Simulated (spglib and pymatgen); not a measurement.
Space group P4/nmm, origin choice 1 (No. 129); a = b = 4.3407 Å, c = 9.7921 Å, α = β = γ = 90.00°

| atom | site | symmetry | x | y | z |
|---|---|---|---|---|---|
| Tm | 2c | 4mm | 0.5000 | 0.0000 | 0.2495 |
| Zn | 2b | -4m2 | 0.5000 | 0.5000 | 0.5000 |
| Sn | 2a | -4m2 | 0.0000 | 0.0000 | 0.0000 |
| Sn | 2c | 4mm | 0.0000 | 0.5000 | 0.3110 |

**Question.** Do the factor-group analysis of the Γ-point phonons.

**Answer.** Point group 4/mmm, 8 atoms in the primitive cell, 24 modes. Γ = 2A1g + 2B1g + 4Eg + 4A2u + 4Eu. Acoustic: A2u + Eu. IR active: 3A2u + 3Eu. Raman active: 2A1g + 2B1g + 4Eg. Silent: none. (Labels as in phonopy's character tables, standard setting.)

Coordinates from mp-1080619 of the Materials Project (computed, not measured). By spglib and pymatgen, symprec 0.01 Å.
